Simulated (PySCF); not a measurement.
Gas-phase reaction: HBNH + N₂H₂ ⇌ H₂BNH₂ + N₂

Computed with PySCF (xtb for GFN2) and rigid-rotor harmonic-oscillator thermochemistry at 1 bar. † marks an energy on the PBE0/def2-TZVP geometry and frequencies; other levels use their own. CCSD(T) freezes the core. 6-31G* has spherical d functions here. All species are closed-shell singlets. B3LYP is the form with VWN-RPA correlation. HBNH, H₂BNH₂: computed as isolated molecules; such fragments, hydroxides, amides, oligomers or adducts are transient or little studied in the gas. CCSD(T) isn't extrapolated to the basis-set limit; its ΔH°(298 K) is -342.0 kJ in def2-SVP and -339.1 kJ in def2-TZVPP. The harmonic model lacks anharmonicity and excited electronic states, which grow with temperature; levels with a mode under 35 cm⁻¹ are left out.

```csv
level,"ΔE electronic, kJ","ΔH°(298 K), kJ","ΔS°(298 K), J/K","ΔG°(1800 K), kJ"
B3LYP/6-31G*,-327,-328,-8,-311
B3LYP/def2-TZVP†,-322,-323,-8,-305
CCSD(T)/def2-TZVPP†,-338,-339,-8,-321
GFN2-xTB,-130,-130,-10,-108
HF/6-31G*,-385,-389,-6,-379
M06-2X/def2-TZVP†,-337,-338,-8,-320
PBE/def2-TZVP†,-306,-308,-8,-290
r2SCAN/def2-TZVP†,-324,-325,-8,-308
LDA/def2-TZVP†,-291,-292,-8,-275
ωB97M-V/def2-TZVP†,-330,-331,-8,-313
ωB97X-V/def2-TZVP†,-336,-337,-8,-319
```
ΔH° is lowest at HF/6-31G* and highest at GFN2-xTB. No reference value is set beside these.
